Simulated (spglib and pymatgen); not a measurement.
Simulated powder pattern, Cu Kα1, λ = 1.54056 Å (kinematic, ideal powder, no thermal factors, no anomalous dispersion; the 14 strongest lines at most, above 1 %, up to 2θ = 90°):

| 2θ (°) | I/Imax (%) |
|---|---|
| 16.72 | 93 |
| 19.49 | 35 |
| 20.18 | 37 |
| 25.79 | 100 |
| 29.96 | 36 |
| 31.80 | 35 |
| 31.96 | 63 |
| 34.51 | 41 |
| 42.66 | 43 |
| 44.38 | 30 |
| 44.81 | 46 |
| 47.83 | 25 |
| 48.78 | 43 |
| 49.62 | 26 |

Pick the candidate that matches the pattern.
(A) Re3Tc, P6₃/mmc (No. 194), a = b = 5.5140 Å, c = 4.4588 Å, α = β = 90.00°, γ = 120.00°
(B) NdP2, P2₁/c (No. 14), a = 4.0379 Å, b = 6.5869 Å, c = 10.1448 Å, α = γ = 90.00°, β = 105.37°
(C) FeRe3, P6₃/mmc (No. 194), a = b = 5.4043 Å, c = 4.4042 Å, α = β = 90.00°, γ = 120.00°
(D) Re6P13, R-3, hexagonal axes (No. 148), a = b = 15.7675 Å, c = 8.3940 Å, α = β = 90.00°, γ = 120.00°

D, Re6P13, R-3, hexagonal axes (No. 148), a = b = 15.7675 Å, c = 8.3940 Å, α = β = 90.00°, γ = 120.00°

Other candidates: NdP2, DFT-relaxed, Materials Project mp-1209849; Re3Tc, DFT-relaxed, Materials Project mp-974411; FeRe3, DFT-relaxed, Materials Project mp-1184298.

The structure is the DFT-relaxed one (GGA, GGA+U or r2SCAN) of Materials Project entry mp-22437. (spglib and pymatgen; tolerance 0.01 Å.)
